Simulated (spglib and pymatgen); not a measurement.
# Y$_{2}$Ti$_{2}$O$_{7}$ in Fd-3m

Space group Fd-3m, origin choice 1 (No. 227); a = b = c = 10.1018 Å, α = β = γ = 90.00°

```tsv
atom	site	symmetry	x	y	z
Y	16d	.-3m	0.6250	0.6250	0.6250
Ti	16c	.-3m	0.1250	0.1250	0.1250
O	8b	-43m	0.5000	0.5000	0.5000
O	48f	2.mm	0.0000	0.0000	0.2049
```

Task: Decompose the zone-centre vibrations into irreducible representations and say which are IR or Raman active.

Result: Point group m-3m, 22 atoms in the primitive cell, 66 modes. Γ = A1g + Eg + 2T1g + 4T2g + 3A2u + 3Eu + 8T1u + 4T2u. Acoustic: T1u. IR active: 7T1u. Raman active: A1g + Eg + 4T2g. Silent: 2T1g + 3A2u + 3Eu + 4T2u. (Labels as in phonopy's character tables, standard setting.)

Structure: Materials Project mp-5373, relaxed with DFT. Analysis: spglib and pymatgen, 0.01 Å.
